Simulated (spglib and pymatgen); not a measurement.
```cif
data_H18Ba2I2O10
_chemical_formula_sum 'Ba2 H18 I2 O10'
_space_group_name_H-M_alt 'P-1'
_space_group_IT_number 2
_space_group_name_Hall '-P 1'
_cell_length_a 6.37296
_cell_length_b 8.17279
_cell_length_c 8.17309
_cell_angle_alpha 89.913
_cell_angle_beta 89.808
_cell_angle_gamma 73.149
loop_
_atom_site_label
_atom_site_type_symbol
_atom_site_symmetry_multiplicity
_atom_site_Wyckoff_symbol
_atom_site_fract_x
_atom_site_fract_y
_atom_site_fract_z
_atom_site_occupancy
Ba1 Ba 2 i 0.67240 0.22280 0.46700 1
H1 H 2 i 0.01150 0.08870 0.77550 1
H2 H 2 i 0.14030 0.18390 0.66510 1
H3 H 2 i 0.20380 0.17770 0.34300 1
H4 H 2 i 0.03050 0.66710 0.79230 1
H5 H 2 i 0.18160 0.44040 0.33360 1
H6 H 2 i 0.17770 0.44960 0.67200 1
H7 H 2 i 0.37130 0.04140 0.23280 1
H8 H 2 i 0.34530 0.31710 0.78980 1
H9 H 2 i 0.33960 0.51610 0.22500 1
I1 I 2 i 0.33260 0.78580 0.00070 1
O1 O 2 i 0.06080 0.09410 0.66200 1
O2 O 2 i 0.00930 0.64640 0.67610 1
O3 O 2 i 0.34120 0.07600 0.34760 1
O4 O 2 i 0.28200 0.32850 0.67850 1
O5 O 2 i 0.31540 0.48800 0.33890 1
```

Question: List the strongest reflections for Cu Kα radiation (λ = 1.54184 Å).

Answer: Simulated powder pattern, Cu Kα, λ = 1.54184 Å (kinematic, ideal powder, no thermal factors, no anomalous dispersion; the 30 strongest lines at most, above 1 %, up to 2θ = 90°):

```
2θ (°)  I/Imax (%)       hkl
------  ----------  --------
10.82           23     (001)
14.52           47     (100)
15.62          100     (110)
20.90           81  (1 -1 0)
21.75           59     (002)
22.74           69     (020)
23.19           50     (120)
24.57           15     (012)
26.21           30     (102)
26.85           29     (112)
26.93           56  (1 1 -2)
28.16           41     (210)
29.29           17     (200)
30.32           40  (1 -1 2)
30.37           53  (-1 1 2)
31.66           32     (022)
31.68           40  (0 -2 2)
31.96           32     (122)
32.04           17  (1 2 -2)
34.53           19  (2 -1 0)
35.80           33     (212)
35.92           22  (2 1 -2)
38.37           28     (230)
41.42           26  (1 -3 0)
42.55           13  (2 -2 0)
43.83           17     (320)
44.36           22     (140)
44.48           15     (232)
44.57           25     (300)
44.59           14  (2 3 -2)
```

Structure: Materials Project mp-766855, relaxed with DFT. Worked out with spglib and pymatgen to 0.01 Å.
